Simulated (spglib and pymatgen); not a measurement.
**NdSnAu in P6₃/mmc**

Space group P6₃/mmc (No. 194); a = b = 4.748 Å, c = 7.934 Å, α = β = 90.00°, γ = 120.00°

```
atom  site  symmetry       x       y       z
----  ----  --------  ------  ------  ------
Nd      2a      -3m.  0.0000  0.0000  0.0000
Sn      2c      -6m2  0.3333  0.6667  0.2500
Au      2d      -6m2  0.6667  0.3333  0.2500
```

Q: Decompose the zone-centre vibrations into irreducible representations and say which are IR or Raman active.

A: Point group 6/mmm, 6 atoms in the primitive cell, 18 modes. Γ = 2B1g + 2E2g + 3A2u + B2u + 3E1u + E2u. Acoustic: A2u + E1u. IR active: 2A2u + 2E1u. Raman active: 2E2g. Silent: 2B1g + B2u + E2u. (Labels as in phonopy's character tables, standard setting.)

Structure: Materials Project mp-1077772, relaxed with DFT. Analysis: spglib and pymatgen, 0.01 Å.
